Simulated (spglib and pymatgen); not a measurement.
An unreduced description of a crystal follows.

```cif
data_PbSeSnTe
_chemical_formula_sum 'Pb1 Se1 Sn1 Te1'
_space_group_name_H-M_alt 'P 1'
_space_group_IT_number 1
_cell_length_a 7.75039
_cell_length_b 14.84112
_cell_length_c 14.84113
_cell_angle_alpha 17.338
_cell_angle_beta 150.510
_cell_angle_gamma 163.225
loop_
_space_group_symop_operation_xyz
  'x, y, z'
loop_
_atom_site_label
_atom_site_type_symbol
_atom_site_fract_x
_atom_site_fract_y
_atom_site_fract_z
_atom_site_occupancy
Pb1 Pb 0.26876 0.80552 0.74684 1
Se1 Se 0.52205 0.80552 0.49355 1
Sn1 Sn 0.77875 0.80552 0.23685 1
Te1 Te 0.02653 0.80552 0.98907 1
```

Reduce this cell to its standard setting and name the space group.

Trigonal, point group 3m, Pearson symbol hR4; the primitive cell holds 4 atoms. Sites, in one of the equivalent choices of origin:

Space group R3m, hexagonal axes (No. 160); a = b = 4.474 Å, c = 21.922 Å, α = β = 90.00°, γ = 120.00°

```json
[
 {"atom": "Sn", "site": "3a", "symmetry": "3m", "x": "0.0000", "y": "0.0000", "z": "0.5047"},
 {"atom": "Te", "site": "3a", "symmetry": "3m", "x": "0.0000", "y": "0.0000", "z": "0.7525"},
 {"atom": "Pb", "site": "3a", "symmetry": "3m", "x": "0.0000", "y": "0.0000", "z": "0.9947"},
 {"atom": "Se", "site": "3a", "symmetry": "3m", "x": "0.0000", "y": "0.0000", "z": "0.2480"}
]
```

Coordinates from mp-1218892 of the Materials Project (computed, not measured). (spglib and pymatgen; tolerance 0.01 Å.)
